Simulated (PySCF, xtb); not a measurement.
C4H7BO, SMILES CC1=CB(O)C1.

xtb 6.7.1 with GFN2-xTB at its own geometry gives an orbital gap of 4.17 eV and a dipole moment of 1.22 D.

Geometry optimised at PBE0-D3(BJ)/def2-SVP. The structure was generated by enumeration, and PubChem lists no compound with its InChIKey, so it may never have been made. Other conformers were not sampled.

Task: What does ωB97X/def2-TZVP run with PySCF give? (The exact figures need the calculation; the answer reports its results.)

Result: gap 11.38 eV (levels -9.57 and 1.81 eV), dipole 1.58 D.
